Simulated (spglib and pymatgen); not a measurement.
## Ta3I7: one structure

An unreduced description of a crystal follows.

```
Ta3I7
1.0
   -7.62629    -7.59020    12.85871
    7.62629     7.59020     0.00000
  -15.25258     0.00000    12.85871
I Ta
28 12
Cartesian
 -5.78080  -0.49147   7.51206
 -9.67906  -0.49147  19.97112
 -5.78904   4.31799  10.29404
 -5.78080   2.43805  13.54176
 -5.78904  -2.37141  10.75978
 -9.67082  -2.37141  16.72340
-11.54308  -0.96616  13.57687
 -2.05277  -0.49147   7.51206
 -0.02021   0.97329  10.52691
-13.40709  -0.49147  19.97112
 -3.91679   2.91274   7.14751
 -3.91679  -0.96616  13.90631
 -7.72993   6.53311  13.74159
 -0.18707   0.97329   4.09756
-19.16937  -4.67746  20.33566
 -7.81336   0.97329  10.52691
 -7.72993  -1.05709  13.74159
 -7.64650   0.97329  16.95627
 -0.10364   3.00367   7.31223
 -9.67906  -5.15215  13.54176
-15.35622  -4.58653  20.17094
-17.29711  -2.37141  23.61849
 -2.04453   4.31799  10.29404
 -9.67906   2.43805  13.94141
-13.41533  -2.37141  16.72340
  1.83725   4.31799   4.33043
 -9.67082   4.31799  17.18914
  1.84549   2.43805   1.08270
-13.09350   1.74203  18.29576
 -3.91679   2.52518  11.42226
 -2.36636   1.74203   9.18742
 -5.46721   1.74203   9.18742
-11.54308   2.52518  16.06091
 -2.36636   0.20456  11.86640
 -5.46721   0.20456  11.86640
-11.54308  -0.57860  17.85162
 -9.99265   1.74203  18.29576
 -9.99265   0.20456  15.61677
 -3.91679  -0.57860   9.63156
-13.09350   0.20456  15.61677
```

**Question.** What is the symmetry of this crystal? Give space group, standard cell and sites.

**Answer.** Orthorhombic, point group mmm, Pearson symbol oS80; the primitive cell holds 40 atoms. Sites, in one of the equivalent choices of origin:

Space group Cmce (No. 64); a = 15.2526 Å, b = 15.1804 Å, c = 12.8587 Å, α = β = γ = 90.00°

```csv
atom,site,symmetry,x,y,z
Ta,8f,m..,0.0000,0.3978,0.4304
Ta,16g,1,0.1017,0.0506,0.1042
I,8e,.2.,0.2500,0.1338,0.2500
I,16g,1,0.1227,0.2203,0.0181
I,8d,2..,0.2555,0.0000,0.0000
I,8f,m..,0.0000,0.1278,0.2628
I,16g,1,0.1222,0.4035,0.2655
```

The structure is the DFT-relaxed one (GGA, GGA+U or r2SCAN) of Materials Project entry mp-23238. (spglib and pymatgen; tolerance 0.01 Å.)
